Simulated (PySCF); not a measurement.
Gas-phase reaction: Si3O3 + 6 OH = 3 H2SiO + 3 O2

Energies from PySCF (xtb for GFN2), thermal terms from the rigid-rotor harmonic-oscillator model, ideal gas at 1 bar. † marks an energy on the PBE0/def2-TZVP geometry and frequencies; other levels use their own. MP2 and CCSD(T) freeze the core. Open shells (unrestricted): OH (multiplicity 2, electronic degeneracy 4), O2 (multiplicity 3); the rest are closed-shell singlets. GFN2 has no spin-polarisation term. Spin-orbit splitting is ignored; it lowers the true energy and changes the entropy of OH. B3LYP is the form with VWN-RPA correlation. Si3O3, H2SiO: computed as isolated molecules; such fragments, hydroxides, amides, oligomers or adducts are transient or little studied in the gas. MP2 isn't extrapolated to the basis-set limit; its ΔH°(298 K) is 56.9 kJ in def2-SVP and 133.8 kJ in def2-TZVPP. CCSD(T) isn't extrapolated to the basis-set limit; its ΔH°(298 K) is 169.9 kJ in def2-SVP and 243.2 kJ in def2-TZVPP. The harmonic model lacks anharmonicity and excited electronic states, which grow with temperature; levels with a mode under 35 cm⁻¹ are left out. Soft modes under 120 cm⁻¹ make the harmonic entropy rough for Si3O3. Warning, large T1 diagnostic: H2SiO (CCSD(T)/def2-SVP†, CCSD(T)/def2-TZVPP†).

ΔH° and ΔS° at 298 K: B3LYP/def2-TZVP† 150 kJ, -115 J/K; CCSD(T)/def2-SVP† 170 kJ, -115 J/K; CCSD(T)/def2-TZVPP† 243 kJ, -115 J/K; GFN2-xTB -463 kJ, -112 J/K; MP2/def2-TZVPP† 134 kJ, -115 J/K.

Task: With the heat capacities included, give log10 K (1 bar) at 500, 600, 1200, 1600, 2500 K from B3LYP/def2-TZVP†, CCSD(T)/def2-SVP†, CCSD(T)/def2-TZVPP†, GFN2-xTB, MP2/def2-TZVPP†.

Result: 
```
T (K)  B3LYP/def2-TZVP†  CCSD(T)/def2-SVP†  CCSD(T)/def2-TZVPP†  GFN2-xTB  MP2/def2-TZVPP†
-----  ----------------  -----------------  -------------------  --------  ---------------
500               -21.9              -24.0                -31.7      42.3            -20.3
600               -19.5              -21.2                -27.6      34.1            -18.1
1200              -13.6              -14.5                -17.7      13.3            -12.9
1600              -12.1              -12.8                -15.2       8.1            -11.6
2500              -10.4              -10.9                -12.4       2.5            -10.1
```
